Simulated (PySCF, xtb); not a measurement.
HfOCl2, SMILES [Cl][Hf](=[O])[Cl], multiplicity 1.

xtb with GFN2-xTB at its own geometry gives an orbital gap of 2.58 eV and a dipole moment of 4.18 D.

Geometry optimised at B3LYP-D3(BJ)/def2-SVP. The multiplicity is an assumed one; other spin states were not compared. The def2 effective core potentials stand for the cores of Hf; spin–orbit coupling is left out.

Problem. What does CAM-B3LYP/def2-TZVPD in PySCF give? (An estimate is asked for; the answer gives what the named calculation found.)

Solution. gap 7.34 eV (levels -10.19 and -2.85 eV), dipole 4.65 D.
